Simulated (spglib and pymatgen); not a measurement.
# AgAu3 in Pm-3m

```cif
data_AgAu3
_chemical_formula_sum 'Ag1 Au3'
_space_group_name_H-M_alt 'Pm-3m'
_space_group_IT_number 221
_space_group_name_Hall '-P 4 2 3'
_cell_length_a 4.12163
_cell_length_b 4.12163
_cell_length_c 4.12163
_cell_angle_alpha 90.000
_cell_angle_beta 90.000
_cell_angle_gamma 90.000
loop_
_atom_site_label
_atom_site_type_symbol
_atom_site_symmetry_multiplicity
_atom_site_Wyckoff_symbol
_atom_site_fract_x
_atom_site_fract_y
_atom_site_fract_z
_atom_site_occupancy
Ag1 Ag 1 b 0.50000 0.50000 0.50000 1
Au1 Au 3 d 0.00000 0.00000 0.50000 1
```

What layers does a cut along (211) meet, and what is the surface unit cell?

Surface mesh 5.829 Å × 7.139 Å, angle 90.0°, area 41.61 Å². The stacking repeats (up to a lateral shift) every 1.683 Å. Layers (atoms within 0.1 Å grouped), per mesh:

| layer | height (Å) | atoms | gap to next (Å) |
|---|---|---|---|
| 1 | 0.00 | Au2 | 0.84 |
| 2 | 0.84 | Ag Au | 0.84 |

Coordinates from mp-863750 of the Materials Project (computed, not measured). (spglib and pymatgen; tolerance 0.01 Å.)
